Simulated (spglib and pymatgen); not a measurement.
Film: Cs2P2Pd, Cmcm (No. 63), a = 6.9089 Å, b = 15.0139 Å, c = 6.2268 Å, α = β = γ = 90.00°.

Substrate: InP, F-43m (No. 216), a = b = c = 5.9039 Å, α = β = γ = 90.00°; face (001).

Q: How well do low-index faces of Cs2P2Pd match InP (001)? Give a small common cell within about 3 % in length and 1 % in angle.

A: Several could match; the one computed here: lattice matching after Zur and McGill, cells up to 250 Å², about 3 % in length and 1 % in angle, strain as put on the film; geometry alone, chemistry at the interface ignored.

```tsv
film face	film meshes	substrate meshes	area (Å²)	side 1 (Å)	side 2 (Å)	angle (°)	strain 1 (%)	strain 2 (%)
(100)	none	–	–	–	–	–	–	–
(010)	none	–	–	–	–	–	–	–
(001)	none	–	–	–	–	–	–	–
(110)	2	6	104.6	8.35	12.52	90.0	+1.0	+0.6
```

InP: Structure: Materials Project mp-20351, relaxed with DFT.

The structure is the DFT-relaxed one (GGA, GGA+U or r2SCAN) of Materials Project entry mp-1205610. By spglib and pymatgen, symprec 0.01 Å.
